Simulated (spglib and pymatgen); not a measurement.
Space group P4/nmm, origin choice 1 (No. 129); a = 4.1337 Å, b = 4.1337 Å, c = 8.1034 Å, α = 90.00°, β = 90.00°, γ = 90.00°

| atom | site | symmetry | x | y | z |
|---|---|---|---|---|---|
| Pr | 2c | 4mm | 0.0000 | 0.5000 | 0.3489 |
| Ti | 2a | -4m2 | 0.0000 | 0.0000 | 0.0000 |
| Ge | 2c | 4mm | 0.5000 | 0.0000 | 0.2219 |

Task: How many optical modes are there at Γ, of which symmetry, and which show in IR and Raman spectra?

Result: Point group 4/mmm, 6 atoms in the primitive cell, 18 modes. Γ = 2A1g + B1g + 3Eg + 3A2u + 3Eu. Acoustic: A2u + Eu. IR active: 2A2u + 2Eu. Raman active: 2A1g + B1g + 3Eg. Silent: none. (Labels as in phonopy's character tables, standard setting.)

Coordinates from mp-21463 of the Materials Project (computed, not measured). Analysis: spglib and pymatgen, 0.01 Å.
